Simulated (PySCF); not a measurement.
Gas-phase reaction: 4 SiCl₃NH₂ + 3 SiH₄ = 4 H₃SiNH₂ + 3 SiCl₄

Computed with PySCF and rigid-rotor harmonic-oscillator thermochemistry at 1 bar. † marks an energy on the PBE0/def2-TZVP geometry and frequencies. CCSD(T) freezes the core. All species are closed-shell singlets. B3LYP is the form with VWN-RPA correlation. SiCl₃NH₂, H₃SiNH₂: computed as isolated molecules; such fragments, hydroxides, amides, oligomers or adducts are transient or little studied in the gas. CCSD(T) isn't extrapolated to the basis-set limit; its ΔH°(298 K) is 136.9 kJ in def2-SVP and 133.3 kJ in def2-TZVPP. The harmonic model lacks anharmonicity and excited electronic states, which grow with temperature; levels with a mode under 35 cm⁻¹ are left out. Internal rotation in SiCl₃NH₂, H₃SiNH₂ is treated as a harmonic vibration of one conformer, which makes the entropy rough.

ΔH° and ΔS° at 298 K: B3LYP/def2-TZVP† 124 kJ, 0 J/K; CCSD(T)/def2-SVP† 137 kJ, 0 J/K; CCSD(T)/def2-TZVPP† 133 kJ, 0 J/K; M06-2X/def2-TZVP† 136 kJ, 0 J/K; r2SCAN/def2-TZVP† 135 kJ, 0 J/K.

Task: With the heat capacities included, give log10 K (1 bar) at 1000, 1200, 1400, 1600, 1800 K from B3LYP/def2-TZVP†, CCSD(T)/def2-SVP†, CCSD(T)/def2-TZVPP†, M06-2X/def2-TZVP†, r2SCAN/def2-TZVP†.

Result: 
| T (K) | B3LYP/def2-TZVP† | CCSD(T)/def2-SVP† | CCSD(T)/def2-TZVPP† | M06-2X/def2-TZVP† | r2SCAN/def2-TZVP† |
|---|---|---|---|---|---|
| 1000 | -6.7 | -7.4 | -7.2 | -7.3 | -7.3 |
| 1200 | -5.7 | -6.2 | -6.1 | -6.2 | -6.2 |
| 1400 | -5.0 | -5.4 | -5.3 | -5.4 | -5.4 |
| 1600 | -4.4 | -4.8 | -4.7 | -4.8 | -4.8 |
| 1800 | -4.0 | -4.3 | -4.2 | -4.3 | -4.3 |
